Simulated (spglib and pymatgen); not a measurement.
**CsPH$_{4}$(NO)$_{2}$: one structure**

Space group P4₃2₁2 (No. 96); a = 5.6563 Å, b = 5.6563 Å, c = 15.7218 Å, α = 90.00°, β = 90.00°, γ = 90.00°

| atom | site | symmetry | x | y | z |
|---|---|---|---|---|---|
| Cs | 4a | ..2 | 0.3497 | 0.3497 | 0.5000 |
| H | 8b | 1 | 0.1329 | 0.4909 | 0.0609 |
| H | 8b | 1 | 0.2913 | 0.2874 | 0.1141 |
| P | 4a | ..2 | 0.1107 | 0.1107 | 0.0000 |
| N | 8b | 1 | 0.1420 | 0.3164 | 0.0780 |
| O | 8b | 1 | 0.3749 | 0.3451 | 0.2934 |

Problem. List the strongest reflections for neutron radiation (λ = 1.5401 Å).

Solution. Simulated powder pattern, neutron, λ = 1.5401 Å (kinematic, ideal powder, no thermal factors, coherent scattering alone; the 30 strongest lines at most, above 1 %, up to 2θ = 90°):

```csv
2θ (°),d (Å),I/Imax (%),hkl
19.31,4.591,85,(102)
22.20,4.000,32,(110)
22.60,3.930,44,(004)
22.92,3.876,79,(111)
31.89,2.803,33,(114)
32.12,2.783,77,(201)
37.30,2.408,84,(212)
39.51,2.278,53,(213)
42.45,2.127,51,(214)
42.96,2.103,60,(205)
45.68,1.984,39,(221)
48.68,1.868,30,(223)
53.87,1.700,48,(304)
54.58,1.680,38,(217)
56.46,1.628,61,(314)
57.00,1.614,31,(208)
57.95,1.590,75,(226)
59.11,1.561,62,(321)
65.99,1.414,58,(400)
66.54,1.404,29,(325)
68.59,1.367,34,(411)
69.47,1.351,30,(412)
70.44,1.335,34,(2 1 10)
73.56,1.286,48,(327)
75.17,1.263,33,(334)
76.07,1.250,100,(319)
81.40,1.181,29,(3 1 10)
82.03,1.173,79,(425)
85.07,1.139,37,(426)+(3 0 11)
86.07,1.128,33,(431)+(501)
```

Coordinates from mp-767240 of the Materials Project (computed, not measured). By spglib and pymatgen, symprec 0.01 Å.
